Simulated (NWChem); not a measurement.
System meant: CH5NSZn; SMILES C[S][Zn][NH2]

Input file for NWChem:

```
start job
memory heap 200 mb stack 900 mb global 1100 mb
geometry units angstroms noautoz
  Zn     0.401291    -0.577551     0.026049
  N      0.110056    -2.369675     0.042340
  H     -0.322093    -2.800554    -0.770496
  H     -0.303549    -2.787480     0.871505
  S      0.939902     1.526852     0.015248
  C     -0.706730     2.322660     0.026989
  H     -1.292396     2.083590    -0.871954
  H     -0.531737     3.407811     0.038172
  H     -1.289806     2.065059     0.922459
end
basis spherical
  Zn library def2-svp
  N library def2-svp
  H library def2-svp
  S library def2-svp
  C library def2-svp
end
dft
  odft
  mult 2
  xc xpbe96 cpbe96
  iterations 150
  mulliken
end
task dft energy
```

End of the output:

```
 Summary of "ao basis" -> "" (spherical)
 ------------------------------------------------------------------------------
       Tag                 Description            Shells   Functions and Types
 ---------------- ------------------------------  ------  ---------------------
 Zn                         def2-svp                11       31   5s3p2d1f
 N                          def2-svp                 6       14   3s2p1d
 H                          def2-svp                 3        5   2s1p
 S                          def2-svp                 8       18   4s3p1d
 C                          def2-svp                 6       14   3s2p1d

  pbe96 is a nonlocal functional; adding pw91lda local functional.

                                 NWChem DFT Module
                                 -----------------

 Summary of "ao basis" -> "ao basis" (spherical)
 ------------------------------------------------------------------------------
       Tag                 Description            Shells   Functions and Types
 ---------------- ------------------------------  ------  ---------------------
 Zn                         def2-svp                11       31   5s3p2d1f
 N                          def2-svp                 6       14   3s2p1d
 H                          def2-svp                 3        5   2s1p
 S                          def2-svp                 8       18   4s3p1d
 C                          def2-svp                 6       14   3s2p1d

  number of electrons :                   64
  multiplicity        :                    2
 ------------------------------------------------------------------------
  no. of electrons and multiplicity not compatible                  64
 ------------------------------------------------------------------------
 ------------------------------------------------------------------------
  current input line :
    28: task dft energy
 ------------------------------------------------------------------------
 ------------------------------------------------------------------------
 There is an error in the input file
 ------------------------------------------------------------------------
 For more information see the NWChem manual at https://nwchemgit.github.io

0: no. of electrons and multiplicity not compatible:Received an Error in Communication
```

### Question
Can this run be used? If not, why, and what is the fix?

### Answer
The program refused the input. Cause: the multiplicity doesn't fit the number of electrons (an even count wants an odd multiplicity, and the reverse). This input runs:
```
start job
memory heap 200 mb stack 900 mb global 1100 mb
geometry units angstroms noautoz
  Zn     0.401291    -0.577551     0.026049
  N      0.110056    -2.369675     0.042340
  H     -0.322093    -2.800554    -0.770496
  H     -0.303549    -2.787480     0.871505
  S      0.939902     1.526852     0.015248
  C     -0.706730     2.322660     0.026989
  H     -1.292396     2.083590    -0.871954
  H     -0.531737     3.407811     0.038172
  H     -1.289806     2.065059     0.922459
end
basis spherical
  * library def2-svp
end
dft
  xc xpbe96 cpbe96
  iterations 150
  mulliken
end
task dft energy
```
It converges to -2272.45443 Ha (PBE/def2-SVP).
